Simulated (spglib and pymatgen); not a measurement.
**AlP in P6₃mc**

```cif
data_Al2P2
_chemical_formula_sum 'Al2 P2'
_space_group_name_H-M_alt 'P63mc'
_space_group_IT_number 186
_space_group_name_Hall 'P 6c -2c'
_cell_length_a 3.86348
_cell_length_b 3.86348
_cell_length_c 6.34144
_cell_angle_alpha 90.000
_cell_angle_beta 90.000
_cell_angle_gamma 120.000
loop_
_atom_site_label
_atom_site_type_symbol
_atom_site_symmetry_multiplicity
_atom_site_Wyckoff_symbol
_atom_site_fract_x
_atom_site_fract_y
_atom_site_fract_z
_atom_site_occupancy
Al1 Al 2 b 0.33333 0.66667 0.00007 1
P1 P 2 b 0.33333 0.66667 0.37493 1
```

**Question.** What layers does a cut along (101) meet, and what is the surface unit cell?

**Answer.** Surface mesh 3.863 Å × 7.426 Å, angle 105.1°, area 27.70 Å². The stacking repeats (up to a lateral shift) every 2.959 Å. Layers (atoms within 0.1 Å grouped), per mesh:

| layer | height (Å) | atoms | gap to next (Å) |
|---|---|---|---|
| 1 | 0.00 | Al | 0.49 |
| 2 | 0.49 | Al | 0.62 |
| 3 | 1.11 | P | 0.49 |
| 4 | 1.60 | P | 1.36 |

Coordinates from mp-8880 of the Materials Project (computed, not measured). Analysis: spglib and pymatgen, 0.01 Å.
